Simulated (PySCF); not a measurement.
Gas-phase reaction: Ga₂O + H₂O₂ = 2 GaOH + O

Computed with PySCF and rigid-rotor harmonic-oscillator thermochemistry at 1 bar. S°(298 K) at PBE0/def2-TZVP differs from the NASA 1993 table for H₂O₂ (-8 J/mol/K); whether the harmonic model or the table's entry is off was not settled. † marks an energy on the PBE0/def2-TZVP geometry and frequencies. CCSD(T) freezes the core. Open shells (unrestricted): O (multiplicity 3, electronic degeneracy 9); the rest are closed-shell singlets. Spin-orbit splitting is ignored; it lowers the true energy and changes the entropy of O. B3LYP is the form with VWN-RPA correlation. Ga: all electrons, no relativistic terms. No R ln 2 is added for the mirror-image form of H₂O₂. GaOH: computed as isolated molecules; such fragments, hydroxides, amides, oligomers or adducts are transient or little studied in the gas. CCSD(T) isn't extrapolated to the basis-set limit; its ΔH°(298 K) is 152.8 kJ in def2-SVP and 160.3 kJ in def2-TZVPP. The harmonic model lacks anharmonicity and excited electronic states, which grow with temperature; levels with a mode under 35 cm⁻¹ are left out. Internal rotation in H₂O₂ is treated as a harmonic vibration of one conformer, which makes the entropy rough. Soft modes under 120 cm⁻¹ make the harmonic entropy rough for Ga₂O.

ΔH° and ΔS° at 298 K: B3LYP/def2-TZVP† 169 kJ, 143 J/K; BLYP/def2-TZVP† 195 kJ, 143 J/K; CCSD(T)/def2-SVP† 153 kJ, 143 J/K; CCSD(T)/def2-TZVPP† 160 kJ, 143 J/K.

Problem. With the heat capacities included, give log10 K (1 bar) at 800, 1000, 1400, 1800, 2500 K from B3LYP/def2-TZVP†, BLYP/def2-TZVP†, CCSD(T)/def2-SVP†, CCSD(T)/def2-TZVPP†.

Solution. 
| T (K) | B3LYP/def2-TZVP† | BLYP/def2-TZVP† | CCSD(T)/def2-SVP† | CCSD(T)/def2-TZVPP† |
|---|---|---|---|---|
| 800 | -3.5 | -5.2 | -2.4 | -2.9 |
| 1000 | -1.2 | -2.6 | -0.4 | -0.8 |
| 1400 | 1.3 | 0.3 | 1.9 | 1.7 |
| 1800 | 2.7 | 2.0 | 3.2 | 3.0 |
| 2500 | 4.1 | 3.5 | 4.4 | 4.2 |
